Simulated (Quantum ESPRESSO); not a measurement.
Cs2Li2Br3Cl (changed cell): field gradients at the nuclei

```
CELL_PARAMETERS angstrom
      5.20337     0.00000     0.00000
      0.00000     5.20337     0.00000
      0.00000     0.00000     9.97935
ATOMIC_POSITIONS crystal
  Cs 0.00000 0.50000 0.30870
  Cs 0.50000 0.00000 0.69870
  Li 0.50000 0.00000 0.08282
  Li 0.00000 0.50000 0.90609
  Cl 0.00000 0.50000 0.67261
  Br 0.50000 0.00000 0.33529
  Br 0.00000 0.00000 0.99789
  Br 0.50000 0.50000 0.99789
```
The cell was made here from a computed Materials Project entry: one of 4 Br replaced by Cl, cell and atoms relaxed (PBE without dispersion, pw.x of a modified build of Quantum ESPRESSO, symmetry kept). The parent is CsLiBr2 in P4/nmm; whether this form has been observed was not checked. The swapped cell is a model, not a known phase. Stability against distortions was not tested.

Principal values are ordered |Vxx| ≤ |Vyy| ≤ |Vzz|, η = (Vxx − Vyy)/Vzz, and C_Q = eQVzz/h is given by its size. Cores are frozen. Against all-electron runs on small test molecules, this scheme's |Vzz| missed by −3 to −9 % on Cl, −5 % on Br. Cs had no test against all-electron runs. Spin–orbit coupling is left out, a limit on Cs.

Quadrupole moments taken as inputs (sizes, barn, from the tables of PySCF and pymatgen): ¹³³Cs 0.00343, ⁷Li 0.0401, ³⁵Cl 0.0817, ⁷⁹Br 0.313.

Q: What do the calculations give at each independent site (field gradients by a PBE PAW density (pw.x of Quantum ESPRESSO, JTH datasets) with the all-electron reconstruction of Petrilli and co-workers, 25 Ha, k-mesh 5×5×3 through Γ)?

A: 
| site | site symmetry | Vzz (10²¹ V/m²) | η_Q | ∣C_Q∣ (MHz) |
|---|---|---|---|---|
| Cs1 (atom 1) | 4mm | 2.55 | 0.00 | 0.21 (¹³³Cs) |
| Cs2 (atom 2) | 4mm | 1.54 | 0.00 | 0.13 (¹³³Cs) |
| Li1 (atom 3) | 4mm | under 0.2 | – | under 0.19 (⁷Li) |
| Li2 (atom 4) | 4mm | under 0.2 | – | under 0.19 (⁷Li) |
| Cl (atom 5) | 4mm | 1.85 | 0.00 | 3.65 (³⁵Cl) |
| Br1 (atom 6) | 4mm | 4.21 | 0.00 | 31.9 (⁷⁹Br) |
| Br2 (atoms 7, 8) | 2mm | -1.85 | 0.68 | 14.0 (⁷⁹Br) |
